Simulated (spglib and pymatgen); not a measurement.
Simulated powder pattern, Co Kα, λ = 1.79026 Å (kinematic, ideal powder, no thermal factors, no anomalous dispersion; the 14 strongest lines at most, above 1 %, up to 2θ = 90°):

```
2θ (°)  I/Imax (%)
------  ----------
33.33           24
37.52           24
38.39          100
51.05           15
59.56           20
68.29           20
70.00          3.1
72.56           22
73.12           16
80.07          2.9
82.23          4.1
89.55          3.5
```

Question: Which structure gives this pattern?
A) Tm3In, Pm-3m (No. 221), a = b = c = 4.7580 Å, α = β = γ = 90.00°
B) Tm3Mg, P4/mmm (No. 123), a = b = 3.5200 Å, c = 9.2038 Å, α = β = γ = 90.00°
C) SmTm3, P6₃/mmc (No. 194), a = b = 7.2085 Å, c = 5.5660 Å, α = β = 90.00°, γ = 120.00°
D) Sm3Tm, P6₃/mmc (No. 194), a = b = 7.3233 Å, c = 5.8385 Å, α = β = 90.00°, γ = 120.00°

Answer: C, SmTm3, P6₃/mmc (No. 194), a = b = 7.2085 Å, c = 5.5660 Å, α = β = 90.00°, γ = 120.00°

Other candidates: Sm3Tm, DFT-relaxed, Materials Project mp-979973; Tm3In, DFT-relaxed, Materials Project mp-1187699; Tm3Mg, DFT-relaxed, Materials Project mp-1216590.

Coordinates from mp-979026 of the Materials Project (computed, not measured). By spglib and pymatgen, symprec 0.01 Å.
